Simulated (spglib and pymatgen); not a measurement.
# NdCu9Sn4: a form to analyse

```yaml
crystal:
  lattice:
    - [-4.31780, 4.31780, 6.21807]
    - [4.31780, -4.31780, 6.21807]
    - [4.31780, 4.31780, -6.21807]
  atoms:
    - { symbol: Nd, position: [0.75000, 0.75000, 0.00000] }
    - { symbol: Nd, position: [0.25000, 0.25000, 0.00000] }
    - { symbol: Cu, position: [0.19912, 0.05562, 0.25474] }
    - { symbol: Cu, position: [0.80088, 0.94438, 0.74526] }
    - { symbol: Cu, position: [0.05562, 0.80088, 0.85650] }
    - { symbol: Cu, position: [0.94438, 0.19912, 0.14350] }
    - { symbol: Cu, position: [0.30088, 0.55562, 0.85650] }
    - { symbol: Cu, position: [0.69912, 0.44438, 0.14350] }
    - { symbol: Cu, position: [0.44438, 0.30088, 0.74526] }
    - { symbol: Cu, position: [0.55562, 0.69912, 0.25474] }
    - { symbol: Cu, position: [0.78278, 0.06468, 0.50000] }
    - { symbol: Cu, position: [0.21722, 0.93532, 0.50000] }
    - { symbol: Cu, position: [0.06468, 0.56468, 0.28190] }
    - { symbol: Cu, position: [0.93532, 0.43532, 0.71810] }
    - { symbol: Cu, position: [0.56468, 0.28278, 0.50000] }
    - { symbol: Cu, position: [0.43532, 0.71722, 0.50000] }
    - { symbol: Cu, position: [0.28278, 0.78278, 0.71810] }
    - { symbol: Cu, position: [0.71722, 0.21722, 0.28190] }
    - { symbol: Cu, position: [0.50000, 0.00000, 0.50000] }
    - { symbol: Cu, position: [0.00000, 0.50000, 0.50000] }
    - { symbol: Sn, position: [0.31235, 0.44225, 0.50000] }
    - { symbol: Sn, position: [0.68765, 0.55775, 0.50000] }
    - { symbol: Sn, position: [0.44225, 0.94225, 0.12990] }
    - { symbol: Sn, position: [0.55775, 0.05775, 0.87010] }
    - { symbol: Sn, position: [0.94225, 0.81235, 0.50000] }
    - { symbol: Sn, position: [0.05775, 0.18765, 0.50000] }
    - { symbol: Sn, position: [0.81235, 0.31235, 0.87010] }
    - { symbol: Sn, position: [0.18765, 0.68765, 0.12990] }
```

### Question
Give it as an XYZ file.

### Answer

```xyz
28
Lattice="-4.3178 4.3178 6.2181 4.3178 -4.3178 6.2181 4.3178 4.3178 -6.2181" Properties=species:S:1:pos:R:3 pbc="T T T"
Nd     0.0000     0.0000     9.3271
Nd     0.0000     0.0000     3.1090
Cu     0.4803     1.7195     0.0000
Cu     3.8375     2.5983     6.2181
Cu     6.9161     0.4803     0.0000
Cu    -2.5983     3.8375     6.2181
Cu     4.7981     2.5983     0.0000
Cu    -0.4803     1.7195     6.2181
Cu     2.5983     3.8375     0.0000
Cu     1.7195     0.4803     6.2181
Cu    -0.9417     5.2595     2.1605
Cu     5.2595    -0.9417     4.0575
Cu     3.3761    -0.9417     2.1605
Cu     0.9417     5.2595     4.0575
Cu     0.9417     3.3761     2.1605
Cu     3.3761     0.9417     4.0575
Cu     5.2595     0.9417     2.1605
Cu    -0.9417     3.3761     4.0575
Cu     0.0000     4.3178     0.0000
Cu     4.3178     0.0000     0.0000
Sn     2.7198     1.5980     1.5831
Sn     1.5980     2.7198     4.6349
Sn     2.7198    -1.5980     7.8012
Sn     1.5980     5.9158    -1.5831
Sn     1.5980     2.7198     7.8012
Sn     2.7198     1.5980    -1.5831
Sn     1.5980     5.9158     1.5831
Sn     2.7198    -1.5980     4.6349
```

Coordinates from mp-607080 of the Materials Project (computed, not measured). By spglib and pymatgen, symprec 0.01 Å.
